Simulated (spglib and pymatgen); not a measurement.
```cif
data_Ir4Sc12Si12
_chemical_formula_sum 'Sc12 Si12 Ir4'
_space_group_name_H-M_alt 'Pnma'
_space_group_IT_number 62
_space_group_name_Hall '-P 2ac 2n'
_cell_length_a 11.65465
_cell_length_b 4.04971
_cell_length_c 10.19723
_cell_angle_alpha 90.000
_cell_angle_beta 90.000
_cell_angle_gamma 90.000
loop_
_atom_site_label
_atom_site_type_symbol
_atom_site_symmetry_multiplicity
_atom_site_Wyckoff_symbol
_atom_site_fract_x
_atom_site_fract_y
_atom_site_fract_z
_atom_site_occupancy
Sc1 Sc 4 c 0.01978 0.25000 0.87710 1
Sc2 Sc 4 c 0.10210 0.25000 0.58014 1
Sc3 Sc 4 c 0.20049 0.75000 0.34124 1
Si1 Si 4 c 0.32160 0.25000 0.48619 1
Si2 Si 4 c 0.34220 0.25000 0.25078 1
Si3 Si 4 c 0.04541 0.25000 0.30733 1
Ir1 Ir 4 c 0.17651 0.25000 0.11060 1
```

### Question
How many optical modes are there at Γ, of which symmetry, and which show in IR and Raman spectra?

### Answer
Point group mmm, 28 atoms in the primitive cell, 84 modes. Γ = 14Ag + 7B1g + 14B2g + 7B3g + 7Au + 14B1u + 7B2u + 14B3u. Acoustic: B1u + B2u + B3u. IR active: 13B1u + 6B2u + 13B3u. Raman active: 14Ag + 7B1g + 14B2g + 7B3g. Silent: 7Au. (Labels as in phonopy's character tables, standard setting.)

### Question
Can this crystal be polar, piezoelectric or chiral, and how many independent tensor components has it?

### Answer
| Quantity | Result |
|---|---|
| Point group | mmm |
| Centre of inversion | yes |
| Chiral (Sohncke) group | no |
| Spontaneous polarisation | forbidden |
| Dielectric tensor | 3 independent; non-zero ε11, ε22, ε33 |
| Piezoelectric tensor | all zero |
| Elastic tensor | 9 independent; non-zero C11, C12, C13, C22, C23, C33, C44, C55, C66 |

(Cartesian frame: a along x, b in the xy plane; Voigt indices.)

The structure is the DFT-relaxed one (GGA, GGA+U or r2SCAN) of Materials Project entry mp-1194432. By spglib and pymatgen, symprec 0.01 Å.
